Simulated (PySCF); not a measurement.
Gas-phase reaction: 2 SnS + 4 H = 2 SnH₂ + S₂

Computed with PySCF and rigid-rotor harmonic-oscillator thermochemistry at 1 bar. † marks an energy on the PBE0/def2-TZVP geometry and frequencies; other levels use their own. Open shells (unrestricted): H (multiplicity 2), S₂ (multiplicity 3); the rest are closed-shell singlets. Sn: scalar-relativistic def2 core potential, no spin-orbit coupling. SnH₂: computed as isolated molecules; such fragments, hydroxides, amides, oligomers or adducts are transient or little studied in the gas. The harmonic model lacks anharmonicity and excited electronic states, which grow with temperature; levels with a mode under 35 cm⁻¹ are left out.

| level | ΔE electronic, kJ | ΔH°(298 K), kJ | ΔS°(298 K), J/K | ΔG°(1000 K), kJ |
|---|---|---|---|---|
| M06-2X/def2-TZVP† | -523 | -488 | -258 | -210 |
| PBE/def2-SVP | -493 | -460 | -258 | -183 |
| PBE0/def2-SVP† | -511 | -476 | -258 | -198 |
| LDA/def2-TZVP† | -583 | -548 | -258 | -270 |
| ωB97M-V/def2-TZVP† | -553 | -518 | -258 | -240 |
ΔH° is lowest at LDA/def2-TZVP† and highest at PBE/def2-SVP. No reference value is set beside these.
